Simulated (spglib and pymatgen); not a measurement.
Space group Pnma (No. 62); a = 11.928 Å, b = 3.662 Å, c = 10.397 Å, α = β = γ = 90.00°

```
atom  site  symmetry       x       y       z
----  ----  --------  ------  ------  ------
Dy      4c       .m.  0.2035  0.2500  0.9190
Fe      4c       .m.  0.0119  0.7500  0.2913
Fe      4c       .m.  0.4917  0.2500  0.4057
Fe      4c       .m.  0.1791  0.2500  0.2174
Fe      4c       .m.  0.2052  0.2500  0.6282
Fe      4c       .m.  0.4313  0.2500  0.0380
P       4c       .m.  0.1127  0.2500  0.4279
P       4c       .m.  0.3759  0.2500  0.2360
P       4c       .m.  0.1003  0.7500  0.0956
```

Primitive lattice vectors (Å):
```
11.9276   0.0000   0.0000
 0.0000   3.6618   0.0000
 0.0000   0.0000  10.3975
```

Question: Give the reciprocal lattice vectors (with 2π) and the volume of the Brillouin zone.

Answer: rows in 1/Å:
```
0.5268  0.0000  0.0000
0.0000  1.7159  0.0000
0.0000  0.0000  0.6043
```

Zone volume 0.5462 Å⁻³.

Question: How many irreducible k-points remain of a Γ-centred 4×12×5 mesh, with time reversal?

Answer: 63 of 240.

The structure is the DFT-relaxed one (GGA, GGA+U or r2SCAN) of Materials Project entry mp-1201079. Analysis: spglib and pymatgen, 0.01 Å.
